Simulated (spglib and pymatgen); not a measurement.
Space group Pnma (No. 62); a = 6.747 Å, b = 4.111 Å, c = 6.851 Å, α = β = γ = 90.00°

```tsv
atom	site	symmetry	x	y	z
Tm	4c	.m.	0.0164	0.7500	0.3090
Co	4c	.m.	0.1466	0.2500	0.0631
Si	4c	.m.	0.3027	0.2500	0.3944
```

### Question
List all atoms of the conventional cell.

### Answer
12 atoms, in fractional coordinates:

```json
[
 {"atom": "Tm", "x": "0.0164", "y": "0.7500", "z": "0.3090"},
 {"atom": "Tm", "x": "0.4836", "y": "0.2500", "z": "0.8090"},
 {"atom": "Tm", "x": "0.5164", "y": "0.7500", "z": "0.1910"},
 {"atom": "Tm", "x": "0.9836", "y": "0.2500", "z": "0.6910"},
 {"atom": "Co", "x": "0.1466", "y": "0.2500", "z": "0.0631"},
 {"atom": "Co", "x": "0.3534", "y": "0.7500", "z": "0.5631"},
 {"atom": "Co", "x": "0.6466", "y": "0.2500", "z": "0.4369"},
 {"atom": "Co", "x": "0.8534", "y": "0.7500", "z": "0.9369"},
 {"atom": "Si", "x": "0.1973", "y": "0.7500", "z": "0.8944"},
 {"atom": "Si", "x": "0.3027", "y": "0.2500", "z": "0.3944"},
 {"atom": "Si", "x": "0.6973", "y": "0.7500", "z": "0.6056"},
 {"atom": "Si", "x": "0.8027", "y": "0.2500", "z": "0.1056"}
]
```

Coordinates from mp-1102633 of the Materials Project (computed, not measured). Worked out with spglib and pymatgen to 0.01 Å.
